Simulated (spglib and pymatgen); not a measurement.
Simulated powder pattern, Cu Kα1, λ = 1.54056 Å (kinematic, ideal powder, no thermal factors, no anomalous dispersion; the 14 strongest lines at most, above 1 %, up to 2θ = 90°):

```
2θ (°)  I/Imax (%)
------  ----------
23.26          100
28.74           44
29.01           40
32.64          7.7
40.53          8.8
43.69          8.8
44.22           36
44.79           29
47.55           20
48.30          8.9
52.92          8.1
54.27           19
55.87           12
70.11          7.3
```

Question: Pick the candidate that matches the pattern.
(A) EuZrF6, Cmme (No. 67), a = 7.5312 Å, b = 10.9664 Å, c = 5.3282 Å, α = β = γ = 90.00°
(B) ZrVF6, Fm-3m (No. 225), a = b = c = 8.1402 Å, α = β = γ = 90.00°
(C) MgZrF6, Fm-3m (No. 225), a = b = c = 7.9760 Å, α = β = γ = 90.00°
(D) EuOF, R-3m, hexagonal axes (No. 166), a = b = 3.9080 Å, c = 19.2635 Å, α = β = 90.00°, γ = 120.00°

Answer: A, EuZrF6, Cmme (No. 67), a = 7.5312 Å, b = 10.9664 Å, c = 5.3282 Å, α = β = γ = 90.00°

Other candidates: MgZrF6, DFT-relaxed, Materials Project mp-1025460; EuOF, DFT-relaxed, Materials Project mp-22338; ZrVF6, DFT-relaxed, Materials Project mp-557686.

Structure: Materials Project mp-1212698, relaxed with DFT. (spglib and pymatgen; tolerance 0.01 Å.)
